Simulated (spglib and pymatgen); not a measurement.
Data:

```cif
data_Dy3Pd20Si6
_chemical_formula_sum 'Dy3 Si6 Pd20'
_space_group_name_H-M_alt 'P 1'
_space_group_IT_number 1
_cell_length_a 8.64074
_cell_length_b 8.64074
_cell_length_c 8.64074
_cell_angle_alpha 60.000
_cell_angle_beta 60.000
_cell_angle_gamma 60.000
loop_
_space_group_symop_operation_xyz
  'x, y, z'
loop_
_atom_site_label
_atom_site_type_symbol
_atom_site_fract_x
_atom_site_fract_y
_atom_site_fract_z
_atom_site_occupancy
Dy1 Dy 0.25000 0.25000 0.25000 1
Dy2 Dy 0.75000 0.75000 0.75000 1
Dy3 Dy 0.00000 0.00000 0.00000 1
Si1 Si 0.73302 0.26698 0.26698 1
Si2 Si 0.26698 0.73302 0.73302 1
Si3 Si 0.26698 0.73302 0.26698 1
Si4 Si 0.73302 0.26698 0.73302 1
Si5 Si 0.26698 0.26698 0.73302 1
Si6 Si 0.73302 0.73302 0.26698 1
Pd1 Pd 0.38364 0.38364 0.38364 1
Pd2 Pd 0.61636 0.61636 0.61636 1
Pd3 Pd 0.15092 0.61636 0.61636 1
Pd4 Pd 0.84908 0.38364 0.38364 1
Pd5 Pd 0.38364 0.38364 0.84908 1
Pd6 Pd 0.61636 0.61636 0.15092 1
Pd7 Pd 0.61636 0.15092 0.61636 1
Pd8 Pd 0.38364 0.84908 0.38364 1
Pd9 Pd 0.34574 0.00000 0.00000 1
Pd10 Pd 0.65426 0.00000 0.00000 1
Pd11 Pd 0.34574 0.00000 0.65426 1
Pd12 Pd 0.65426 0.00000 0.34574 1
Pd13 Pd 0.00000 0.34574 0.65426 1
Pd14 Pd 0.00000 0.65426 0.34574 1
Pd15 Pd 0.00000 0.34574 0.00000 1
Pd16 Pd 0.00000 0.65426 0.00000 1
Pd17 Pd 0.65426 0.34574 0.00000 1
Pd18 Pd 0.34574 0.65426 0.00000 1
Pd19 Pd 0.00000 0.00000 0.34574 1
Pd20 Pd 0.00000 0.00000 0.65426 1
```

Question: Determine the space group and list the independent atoms.

Answer: Cubic, point group m-3m, Pearson symbol cF116; the primitive cell holds 29 atoms. Sites, in one of the equivalent choices of origin:

Space group Fm-3m (No. 225); a = 12.2198 Å, b = 12.2198 Å, c = 12.2198 Å, α = 90.00°, β = 90.00°, γ = 90.00°

```csv
atom,site,symmetry,x,y,z
Dy,8c,-43m,0.2500,0.2500,0.2500
Dy,4a,m-3m,0.0000,0.0000,0.0000
Si,24e,4m.m,0.0000,0.0000,0.2670
Pd,32f,.3m,0.3836,0.3836,0.3836
Pd,48h,m.m2,0.0000,0.1729,0.1729
```

The structure is the DFT-relaxed one (GGA, GGA+U or r2SCAN) of Materials Project entry mp-1213199. Worked out with spglib and pymatgen to 0.01 Å.
